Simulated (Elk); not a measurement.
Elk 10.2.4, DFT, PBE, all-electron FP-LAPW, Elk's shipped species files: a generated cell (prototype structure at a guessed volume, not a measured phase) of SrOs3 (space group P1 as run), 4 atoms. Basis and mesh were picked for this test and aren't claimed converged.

cell: 4.44, 4.44, 4.44 Å; 90, 90, 90°
task: ground state
xctype: 20
swidth: 0.004 Hartree
k mesh (ngridk): 6×6×6
maxscl: 100
rgkmax: 7 (default)
empty states an atom (nempty): 4 (default)
epspot (Hartree): 1e-06 (default)
epsengy (Hartree): 0.0001 (default)
k-points after symmetry: 216
largest matrix size: 278
valence states: 66

Settings of this run: mixtype = 0, beta0 = 0.1, tefvit = false; 4 threads, 1 BLAS thread.

```
loop  total energy (Hartree)  RMS change in potential
----  ----------------------  -----------------------
1             -55002.6849455                        -
2             -55022.8050005             0.1973587259
3             -55033.5385443             0.1413966762
4             -55039.1132420             0.1116519872
5             -55041.7119177         0.9467942070E-01
6             -55042.5722261         0.8351091975E-01
7             -55042.4304827         0.7494376670E-01
8             -55041.7312777         0.6766441898E-01
9             -55040.7446502         0.6116994994E-01
10            -55039.6328478         0.5527527854E-01
11            -55038.4924402         0.4990452979E-01
12            -55037.3786813         0.4501791250E-01
13            -55036.3220785         0.4058201488E-01
14            -55035.3373902         0.3656529763E-01
…                          …                        …
51            -55026.1244550         0.7441910102E-03
52            -55026.1048561         0.6697823694E-03
53            -55026.0872092         0.6028135152E-03
54            -55026.0713083         0.5425406304E-03
55            -55026.0569966         0.4882939520E-03
56            -55026.0441027         0.4394720946E-03
57            -55026.0324934         0.3955322930E-03
58            -55026.0220324         0.3559852356E-03
…                          …                        …
93            -55025.9297591         0.8915371783E-05
94            -55025.9295172         0.8024139652E-05
95            -55025.9293041         0.7221765900E-05
96            -55025.9291105         0.6499027124E-05
97            -55025.9289359         0.5849415564E-05
98            -55025.9287763         0.5264168020E-05
99            -55025.9286299         0.4737273984E-05
100           -55025.9285107                        -
```

The run ended without self-consistency in 100 loops.

Question: Which change of settings makes this cycle converge?

Answer: This is not unique; one that fits is mixtype = 1, beta0 = 0.05 (default) (76 self-consistent loops), all else kept. The other changes of this size gave: mixtype = 1, beta0 = 0.01 (88). With more settings changed, the fewest of all runs of this system: mixtype = 3 (default), beta0 = not set, mixsdb = 8, broydpm = [0.4, 0.15] (default) (19). Counts are of single runs.
